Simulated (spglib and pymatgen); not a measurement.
# AlPt: one structure

```
AlPt
1.0
    4.87893     0.00000     0.00000
    0.00000     4.87893     0.00000
    0.00000     0.00000     4.87893
Al Pt
4 4
Cartesian
  4.11796   4.11796   4.11796
  3.20043   0.76097   1.67850
  1.67850   3.20043   0.76097
  0.76097   1.67850   3.20043
  0.75653   0.75653   0.75653
  1.68294   4.12240   3.19599
  3.19599   1.68294   4.12240
  4.12240   3.19599   1.68294
```

Q: Give the reciprocal lattice vectors (with 2π) and the volume of the Brillouin zone.

A: rows in 1/Å:
```
1.2878  0.0000  0.0000
0.0000  1.2878  0.0000
0.0000  0.0000  1.2878
```

Zone volume 2.136 Å⁻³.

Q: Reduce the Γ-centred 10×10×10 Monkhorst–Pack mesh by symmetry and time reversal: how many points are left?

A: 76 of 1000.

Q: Which high-symmetry points and path would a band plot use?

A: Several could match; the one computed here: the path of Hinuma et al. (seekpath, lattice type cP1): Γ–X, X–M, M–Γ, Γ–R, R–X, R–M, M–X_1.

```csv
point,k1,k2,k3
Γ,0.0000,0.0000,0.0000
X,0.0000,0.5000,0.0000
M,0.5000,0.5000,0.0000
R,0.5000,0.5000,0.5000
X_1,0.5000,0.0000,0.0000
```

Coordinates from mp-10904 of the Materials Project (computed, not measured). Worked out with spglib and pymatgen to 0.01 Å.
